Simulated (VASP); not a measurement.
# SnPHO3: formation energy of a vacancy on the Sn site, part 7 of 11

Aim: the formation energy and local structure of a vacancy on the Sn site in SnPHO3. The start is a cell from a database of measured crystal structures.

VASP 6.6.1, plane waves and PAW; the level of theory is named at each step.

So far. Step 6 (Reference Sn): The run ended after 10 ionic steps, 0.028 eV below its first step, once forces and stress met EDIFFG = -0.02. Step 6 (Reference Sn): Energy at zero smearing: -7.59319 eV.

### 8. Going on with the relaxation, charge 0

Level of this step: PBE, spin-polarised, with small moments to start from; plane waves and PAW (Sn, P, O, H) (VASP).

The relaxation goes on from where it stopped.

INCAR

```
SYSTEM = Sn3P4H4O12
PREC = Normal
ENCUT = 400
EDIFF = 1E-05
NELM = 120
ISMEAR = 0
SIGMA = 0.05
LREAL = Auto
ALGO = Fast
GGA = PE
NBANDS = 90
ISPIN = 2
MAGMOM = 0 0 0 0 0 0 0 0.6 0 0.6 0 0 0 0.6 0 0 0.6 0 0 0 0 0 0
LORBIT = 11
LWAVE = True
LCHARG = .TRUE.
NCORE = 4
IBRION = 2
NSW = 50
ISIF = 2
EDIFFG = -0.03
POTIM = 0.25
MAXMIX = 40
ISYM = 0
```

POSCAR

```
Sn3P4H4O12
1.0
    3.6147155195     -6.4159571026      0.0421523445
    3.6147155195      6.4159571026      0.0421523445
   -4.8189914708      0.0000000000      8.3093267874
Sn P O H
3 4 12 4
Direct
    0.9941011120      0.2777514846      0.8133947601
    0.2895287043      0.9779133402      0.0415871852
    0.3057883534      0.9081639801      0.5279708962
    0.3610449435      0.6715256663      0.2175511218
    0.3602614422      0.6032483715      0.7040995729
    0.6598648136      0.4021347275      0.4558969078
    0.5981071462      0.3151460884      0.8957263698
    0.2064428488      0.6799289092      0.3071438078
    0.2289886528      0.6124257039      0.8104023705
    0.5991535617      0.1991978912      0.0077364613
    0.6027747127      0.1998631865      0.5165983951
    0.4773202574      0.8792504659      0.1759201685
    0.4692369954      0.8356781611      0.6760420269
    0.9251638798      0.5871245402      0.4999082951
    0.8272845108      0.4367836216      0.8763384925
    0.2041424115      0.4294772708      0.0719438969
    0.2226568203      0.3746882410      0.5586845951
    0.4908697729      0.2902218871      0.2787700453
    0.3616442989      0.1373496479      0.7327789027
    0.5441522226      0.6864210181      0.3216585140
    0.5803139835      0.6765023818      0.8089136893
    0.5805836815      0.4956206001      0.9605752215
    0.5906338343      0.5178372149      0.5429250236
```

KPOINTS

```
Automatic mesh
0
Gamma
2 2 2
0 0 0
```

The projector-augmented-wave data sets are Sn, P, O and H (PBE family, release 64).

Launch:

```bash
> mpirun -np 4 vasp_std
```

The program printed:

```text
[... set-up lines as in an earlier step ...]
 entering main loop
       N       E                     dE             d eps       ncg     rms          rms(c)
DAV:   1     0.585483387964E+03    0.58548E+03   -0.43088E+04  2896   0.851E+02
DAV:   2    -0.102458348200E+03   -0.68794E+03   -0.65894E+03  3652   0.232E+02
DAV:   3    -0.158084047043E+03   -0.55626E+02   -0.54993E+02  3552   0.687E+01
DAV:   4    -0.158839634141E+03   -0.75559E+00   -0.75340E+00  3608   0.867E+00
[...]
RMM:  14    -0.139258674093E+03    0.22228E-04   -0.46828E-04  2908   0.599E-02    0.222E-02
RMM:  15    -0.139258682607E+03   -0.85135E-05   -0.17308E-04  2741   0.361E-02    0.993E-03
RMM:  16    -0.139258676679E+03    0.59279E-05   -0.66809E-05  2476   0.236E-02
   1 F= -.13925868E+03 E0= -.13925868E+03  d E =-.139259E+03  mag=    -0.0003
[... from here on, the cycles between the ionic steps are left out ...]
   2 F= -.13928723E+03 E0= -.13928723E+03  d E =-.285521E-01  mag=     0.0000
   5 F= -.13933560E+03 E0= -.13933560E+03  d E =-.470377E-01  mag=    -0.0000
   9 F= -.13939511E+03 E0= -.13939511E+03  d E =-.320609E-01  mag=    -0.0000
  13 F= -.13944496E+03 E0= -.13944496E+03  d E =-.329789E-01  mag=     0.0000
  17 F= -.13949716E+03 E0= -.13949716E+03  d E =-.136420E-01  mag=     0.0000
  21 F= -.13953364E+03 E0= -.13953364E+03  d E =-.199580E-01  mag=     0.0000
  25 F= -.13958030E+03 E0= -.13958030E+03  d E =-.147860E-01  mag=    -0.0000
  29 F= -.13960540E+03 E0= -.13960540E+03  d E =-.818386E-02  mag=     0.0000
  33 F= -.13962121E+03 E0= -.13962121E+03  d E =-.675622E-02  mag=    -0.0000
  37 F= -.13962756E+03 E0= -.13962756E+03  d E =-.626490E-02  mag=     0.0000
  41 F= -.13963849E+03 E0= -.13963849E+03  d E =-.422962E-02  mag=    -0.0000
  45 F= -.13964253E+03 E0= -.13964253E+03  d E =-.259584E-02  mag=     0.0000
  49 F= -.13964711E+03 E0= -.13964711E+03  d E =-.251887E-02  mag=     0.0000
  50 F= -.13964722E+03 E0= -.13964722E+03  d E =-.263084E-02  mag=     0.0000
[...]
writing wavefunctions
```

Wall time 9.8 min (4 MPI ranks of Intel Xeon 6975P-C (Granite Rapids), shared host); peak memory 0.84 GiB.

From OUTCAR (step 8):

```text
 spin component 1
 k-point     1 :       0.0000    0.0000    0.0000
  band No.  band energies     occupation
    ...
     50      -0.9739      1.00000
     51      -0.7800      1.00000
     52      -0.6325      1.00000
     53      -0.4353      1.00000
     54      -0.2678      1.00000
     55       1.2781      0.00000
     56       4.0526      0.00000
     57       4.7543      0.00000
     58       4.9901      0.00000
     59       5.1802      0.00000
    ...

 k-point     2 :       0.5000   -0.0000   -0.0000
  band No.  band energies     occupation
    ...
     50      -1.0129      1.00000
     51      -0.6937      1.00000
     52      -0.5892      1.00000
     53      -0.5339      1.00000
     54      -0.1422      1.00000
     55       1.6927      0.00000
     56       4.2594      0.00000
     57       4.7507      0.00000
     58       4.7634      0.00000
     59       5.2046      0.00000
    ...

  Total      -15.5603973     -4.7567620     -7.2722359     -0.0205253     -1.4602681     -0.4041819
  in kB      -64.2499238    -19.6409893    -30.0275497     -0.0847502     -6.0295447     -1.6688941
  external PRESSURE =     -37.9728210 kB  Pullay stress =       0.0000000 kB

 POSITION                                       TOTAL-FORCE (eV/Angst)
 -----------------------------------------------------------------------------------
      0.71451     -4.57561      6.76396        -0.023811      0.044302     -0.009090
      0.80111     -1.76905      0.65656         0.019511     -0.016592     -0.033066
      1.57812      3.81099      4.42850        -0.050221     -0.045903      0.108092
      2.63032      2.17582      1.83660         0.096132      0.054257      0.018514
      0.09975      1.37745      5.83161         0.062740     -0.010418     -0.006003
      1.74180     -1.73583      3.96334        -0.048708     -0.056546      0.000349
     -1.10999     -1.80325      7.39024        -0.043260      0.054708     -0.019233
      1.74393      3.35253      2.49188        -0.010861     -0.009910     -0.041101
     -0.77554      2.24025      6.79585         0.007814     -0.032357     -0.058195
     -2.10496     -2.51179      8.30104         0.009323     -0.013338     -0.005085
      0.53637     -2.62473      4.35419        -0.032120      0.000613     -0.002529
      4.03148      2.69703      1.52691        -0.049465      0.014650     -0.049217
      1.48172      2.14490      5.51070        -0.044869      0.000895     -0.079903
      3.14804     -2.32477      4.38284         0.021854      0.018818     -0.035290
[...]
-----------------------------------------------------------------------------------
    total drift:                               -0.016771     -0.001190     -0.024814

  FREE ENERGIE OF THE ION-ELECTRON SYSTEM (eV)
  ---------------------------------------------------
  free  energy   TOTEN  =      -139.6472234358 eV

  energy  without entropy=     -139.6472234358  energy(sigma->0) =     -139.64722344

 magnetization (x)
# of ion       s       p       d       tot
------------------------------------------
    1       -0.000   0.000   0.000  -0.000
    2        0.000   0.000  -0.000   0.000
    3       -0.000  -0.000  -0.000  -0.000
    4       -0.000  -0.000   0.000  -0.000
    5        0.000   0.000   0.000   0.000
    6        0.000   0.000   0.000   0.000
    7        0.000  -0.000   0.000  -0.000
    8        0.000   0.000   0.000   0.000
    9       -0.000  -0.000   0.000  -0.000
   10        0.000   0.000   0.000   0.000
   11        0.000   0.000   0.000   0.000
   12        0.000   0.000   0.000   0.000
   13       -0.000  -0.000   0.000  -0.000
[...]
--------------------------------------------------
tot          0.000   0.000  -0.000   0.000

[... 5 parts as in an earlier step ...]

[... 13 further parts left out ...]
[key lines of the parts left out:]
E-fermi :   0.1271
```

CONTCAR:

```
Sn3P4H4O12
   1.00000000000000
     3.6147155194999998   -6.4159571026000002    0.0421523445000000
     3.6147155194999998    6.4159571026000002    0.0421523445000000
    -4.8189914708000003    0.0000000000000000    8.3093267873999999
  Sn              P               O               H
     3     4    12     4
Direct
     0.9937137006356600    0.2805532338688882    0.8075554141386688
     0.3002471746501939    0.0245205094467266    0.0773669695704987
     0.2727027247559624    0.8666882912382976    0.5271757234133897
     0.3381725940420392    0.6772982427939621    0.2158777999231272
     0.3710327030231056    0.5857241078129130    0.6969614179347871
     0.6903943143430955    0.4198447265807235    0.4713427149513514
     0.5768892048575986    0.2958314378837078    0.8849631468105598
     0.1768989297177260    0.6994284050200346    0.2954436439356219
     0.2603659790835857    0.6095350546919416    0.8134450665824957
     0.5679779148604274    0.1764865056084003    0.9952264034193725
     0.6251912838592537    0.2160971142595008    0.5197444016779809
     0.4653881295493460    0.8857502000627981    0.1769049000040052
     0.4755290423261568    0.8098360890391535    0.6566742199013502
     0.9629256515566273    0.6005831288815959    0.5195283985921911
     0.8077356480836071    0.4182980531672356    0.8696059020532215
     0.1859537049556424    0.4334808232625311    0.0747993453791143
     0.2200916872107346    0.3527451847488011    0.5533831962896106
     0.5439619264474498    0.3413110534997286    0.2950169309421524
     0.3459060696307061    0.1228035239306881    0.7180799637024740
     0.5093291883187188    0.6942444527077983    0.3340327092780590
     0.5938391597624437    0.6527619631647584    0.7943953126008959
     0.5488043263090036    0.4692838966107944    0.9446531400028610
     0.6470079021209189    0.5611484016190192    0.5603899987962110
```

Relaxation path (22 of 50):

```tsv
step	energy less that of the first step (eV)	largest force (eV/Å)
1	0.0000	0.6249
3	-0.0299	0.6715
6	-0.0971	0.4093
8	-0.1228	0.3017
10	-0.1492	0.3824
13	-0.1863	0.8309
15	-0.2235	0.4507
17	-0.2385	0.4221
20	-0.2550	0.6769
22	-0.2864	0.4270
24	-0.3068	0.4024
27	-0.3369	0.2144
29	-0.3467	0.2813
31	-0.3542	0.1855
34	-0.3626	0.2588
36	-0.3686	0.2405
38	-0.3748	0.1780
41	-0.3798	0.1676
43	-0.3813	0.3057
45	-0.3838	0.2034
48	-0.3873	0.1266
50	-0.3885	0.1277
```

The atoms that moved most (Å):

```tsv
atom	dx	dy	dz	length
Sn2	0.035	0.230	0.300	0.380
H20	-0.157	0.274	0.102	0.332
O8	0.020	0.315	-0.098	0.330
O18	0.298	-0.013	0.139	0.330
H23	0.276	-0.084	0.149	0.325
Sn3	-0.266	-0.054	-0.010	0.271
H21	0.033	-0.239	-0.121	0.270
O13	0.023	-0.206	-0.162	0.263
```

The relaxed structure:

```xyz
23
Lattice="3.6147 -6.4160 0.0422 3.6147 6.4160 0.0422 -4.8190 0.0000 8.3093" Properties=species:S:1:pos:R:3 pbc="T T T"
Sn    0.7145   -4.5756    6.7640
Sn    4.4158    4.6469    0.6987
Sn    1.5781    3.8110    4.4285
P     2.6303    2.1758    1.8366
P     0.0998    1.3775    5.8316
P     1.7418   -1.7358    3.9633
P    -1.1100   -1.8033    7.3902
O     1.7439    3.3525    2.4919
O    -0.7755    2.2403    6.7958
O     2.7140   -2.5118   -0.0083
O     0.5364   -2.6247    4.3542
O     4.0315    2.6970    1.5269
O     1.4817    2.1449    5.5107
O     3.1480   -2.3248    4.3828
O     0.2411   -2.4986    7.2775
O     1.8786    1.5881    0.6476
O    -0.5961    0.8511    4.6224
O     1.7783   -1.3002    2.4887
O    -1.7662   -1.4314    5.9865
H     2.7409    1.1864    2.8263
H     0.6779    0.3780    6.6534
H    -0.8722   -0.5102    7.8923
H     1.6666   -0.5509    4.7074
```

The run used up its steps with a largest force of 0.13 eV/Å at its last finished step, short of the threshold, and no energy is taken from it.

[end of part 7 of 11]

[Lines on the potential files, build, host, timing and source positions are cut from VASP's logs without a mark.]

[Logs are printed without paths, hosts, clocks, repeated set-up lines and the standing remarks that a program may print on its own settings, such as how far it seeks lower states.]

[Hosts, paths, dates, database ids (printed as entryN), source tags and the programs' standing remarks are cut or masked in the printed files.]

[In band tables of VASP the shares of atoms and orbitals are scaled to a sum of 1 inside the atoms' spheres.]

[Runs that stopped without an error message from VASP are left out.]
